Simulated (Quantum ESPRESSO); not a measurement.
Field gradients of Cs2TlSbCl6 from PBE PAW (JTH datasets; density from pw.x of a modified build of Quantum ESPRESSO, gradients reconstructed from it by a script). The input of pw.x:

```
&CONTROL
  calculation = 'scf'
  prefix = 'x'
  pseudo_dir = './pseudo'
  outdir = './out'
  tprnfor = .true.
/
&SYSTEM
  ibrav = 0
  nat = 10
  ntyp = 4
  ecutwfc = 50
  ecutrho = 200
  occupations = 'fixed'
  nbnd = 48
/
&ELECTRONS
  conv_thr = 1e-11
/
ATOMIC_SPECIES
Cs 132.905 Cs.GGA_PBE-JTH.UPF
Tl 204.380 Tl.GGA_PBE-JTH.UPF
Sb 121.760 Sb.GGA_PBE-JTH.UPF
Cl 35.450 Cl.GGA_PBE-JTH.UPF
CELL_PARAMETERS angstrom
    0.000000000000     5.726970000000     5.726970000000
    5.726970000000     0.000000000000     5.726970000000
    5.726970000000     5.726970000000     0.000000000000
ATOMIC_POSITIONS crystal
Cs     0.750000000000     0.750000000000     0.750000000000
Cs     0.250000000000     0.250000000000     0.250000000000
Tl     0.500000000000     0.500000000000     0.500000000000
Sb    -0.000000000000    -0.000000000000     0.000000000000
Cl     0.767290000000     0.232710000000     0.232710000000
Cl     0.232710000000     0.767290000000     0.767290000000
Cl     0.232710000000     0.767290000000     0.232710000000
Cl     0.767290000000     0.232710000000     0.767290000000
Cl     0.232710000000     0.232710000000     0.767290000000
Cl     0.767290000000     0.767290000000     0.232710000000
K_POINTS automatic
4 4 4 0 0 0
```
Geometry: a computed entry of the Materials Project; it was not checked against measured cells. It is Cs2TlSbCl6 in Fm-3m; whether this form has been observed was not checked. Stability against distortions was not tested.

Vzz is the sum of three terms, each taken along its main axis: the smooth valence density, the ions (nucleus and frozen core) with the augmentation charges of all other spheres, and the all-electron minus smooth density in the atom's own sphere. The split hangs on the datasets.  Cores are frozen. Against all-electron runs on small test molecules, this scheme's |Vzz| missed by −3 to −9 % on Cl.

```
site                          smooth valence density  ions and other spheres  own sphere  Vzz (a.u.)
----------------------------  ----------------------  ----------------------  ----------  ----------
Cl (atoms 5, 6, 7, 8, 9, 10)                  -0.051                   0.145           …           …
```

Fill in the missing entries.


- Cl (atoms 5, 6, 7, 8, 9, 10), own sphere: 1.083
- Cl (atoms 5, 6, 7, 8, 9, 10), Vzz (a.u.): 1.177
